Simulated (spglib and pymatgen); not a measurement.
Space group R-3, hexagonal axes (No. 148); a = b = 12.437 Å, c = 9.379 Å, α = β = 90.00°, γ = 120.00°

| atom | site | symmetry | x | y | z |
|---|---|---|---|---|---|
| Sr | 18f | 1 | 0.2445 | 0.3773 | 0.0215 |
| Y | 3a | -3. | 0.0000 | 0.0000 | 0.0000 |
| Sc | 3b | -3. | 0.0000 | 0.0000 | 0.5000 |
| B | 18f | 1 | 0.0531 | 0.1964 | 0.2398 |
| O | 18f | 1 | 0.0498 | 0.1632 | 0.3830 |
| O | 18f | 1 | 0.1209 | 0.1674 | 0.1444 |
| O | 18f | 1 | 0.2654 | 0.0070 | 0.1976 |

Task: Compute the powder pattern for Cu Kα1 radiation (λ = 1.54056 Å).

Result: Simulated powder pattern, Cu Kα1, λ = 1.54056 Å (kinematic, ideal powder, no thermal factors, no anomalous dispersion; the 30 strongest lines at most, above 1 %, up to 2θ = 90°):

| 2θ (°) | I/Imax (%) | hkl |
|---|---|---|
| 20.64 | 8.0 | (0 1 -1 2) |
| 23.81 | 51 | (2 1 -3 1)+(3 -1 -2 1) |
| 28.53 | 16 | (0003) |
| 28.69 | 13 | (2 2 -4 0) |
| 29.02 | 100 | (3 -2 -1 2)+(1 2 -3 2) |
| 31.40 | 43 | (4 -3 -1 1)+(1 3 -4 1) |
| 32.01 | 11 | (2 -1 -1 3)+(1 1 -2 3) |
| 34.63 | 7.3 | (4 0 -4 1) |
| 35.60 | 26 | (3 1 -4 2)+(4 -1 -3 2) |
| 37.61 | 15 | (5 -2 -3 1)+(3 2 -5 1) |
| 38.26 | 22 | (1 4 -5 0)+(4 1 -5 0) |
| 40.90 | 18 | (2 2 -4 3)+(4 -2 -2 3) |
| 41.26 | 7.0 | (2 3 -5 2)+(5 -3 -2 2) |
| 44.55 | 29 | (2 1 -3 4)+(3 -1 -2 4) |
| 45.56 | 8.3 | (6 -4 -2 1)+(2 4 -6 1) |
| 47.98 | 17 | (6 -1 -5 1)+(5 1 -6 1) |
| 48.41 | 26 | (4 1 -5 3)+(1 4 -5 3) |
| 48.73 | 10 | (4 2 -6 2)+(6 -2 -4 2) |
| 49.37 | 15 | (4 -3 -1 4)+(1 3 -4 4) |
| 51.03 | 16 | (1 5 -6 2)+(6 -5 -1 2) |
| 52.55 | 11 | (4 3 -7 1)+(7 -3 -4 1) |
| 53.05 | 13 | (5 2 -7 0)+(2 5 -7 0) |
| 53.76 | 6.6 | (3 -2 -1 5)+(1 2 -3 5) |
| 55.42 | 12 | (7 -4 -3 2)+(3 4 -7 2) |
| 61.33 | 6.9 | (5 2 -7 3)+(7 -5 -2 3) |
| 62.15 | 6.9 | (6 -1 -5 4)+(5 1 -6 4) |
| 69.17 | 8.5 | (3 6 -9 0)+(6 3 -9 0) |
| 70.62 | 7.1 | (0 8 -8 1) |
| 72.57 | 8.9 | (4 1 -5 6)+(5 -4 -1 6) |
| 76.45 | 12 | (9 -3 -6 3)+(3 6 -9 3) |

The structure is the DFT-relaxed one (GGA, GGA+U or r2SCAN) of Materials Project entry mp-18043. By spglib and pymatgen, symprec 0.01 Å.
